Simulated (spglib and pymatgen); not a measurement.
```yaml
crystal:
  lattice:
    - [4.80211, 2.77250, 4.04003]
    - [-4.80211, 2.77250, 4.04003]
    - [0.00000, -5.54500, 4.04003]
  atoms:
    - { symbol: Eu, position: [0.00000, 0.00000, 0.00000] }
    - { symbol: Mo, position: [0.57630, 0.43979, 0.76196] }
    - { symbol: Mo, position: [0.42370, 0.56021, 0.23804] }
    - { symbol: Mo, position: [0.76196, 0.57630, 0.43979] }
    - { symbol: Mo, position: [0.23804, 0.42370, 0.56021] }
    - { symbol: Mo, position: [0.43979, 0.76196, 0.57630] }
    - { symbol: Mo, position: [0.56021, 0.23804, 0.42370] }
    - { symbol: Se, position: [0.75725, 0.75725, 0.75725] }
    - { symbol: Se, position: [0.24275, 0.24275, 0.24275] }
    - { symbol: Se, position: [0.62246, 0.87743, 0.24996] }
    - { symbol: Se, position: [0.37754, 0.12257, 0.75004] }
    - { symbol: Se, position: [0.24996, 0.62246, 0.87743] }
    - { symbol: Se, position: [0.75004, 0.37754, 0.12257] }
    - { symbol: Se, position: [0.87743, 0.24996, 0.62246] }
    - { symbol: Se, position: [0.12257, 0.75004, 0.37754] }
```

Question: Write the same structure as an XYZ file.

Answer: 
```xyz
15
Lattice="4.8021 2.7725 4.0400 -4.8021 2.7725 4.0400 0.0000 -5.5450 4.0400" Properties=species:S:1:pos:R:3 pbc="T T T"
Eu     4.8021     2.7725     4.0400
Mo     0.6555    -1.4080     7.1834
Mo    -0.6555     1.4080     4.9367
Mo     0.8916     1.2717     7.1834
Mo    -0.8916    -1.2717     4.9367
Mo    -1.5471     0.1363     7.1834
Mo     1.5471    -0.1363     4.9367
Se     0.0000     0.0000     9.1780
Se     0.0000     0.0000     2.9421
Se    -1.2244     2.7724     7.0695
Se     1.2244    -2.7724     5.0506
Se    -1.7888    -2.4466     7.0695
Se     1.7888     2.4466     5.0506
Se     3.0132    -0.3259     7.0695
Se    -3.0132     0.3259     5.0506
```

The structure is the DFT-relaxed one (GGA, GGA+U or r2SCAN) of Materials Project entry mp-1104114. (spglib and pymatgen; tolerance 0.01 Å.)
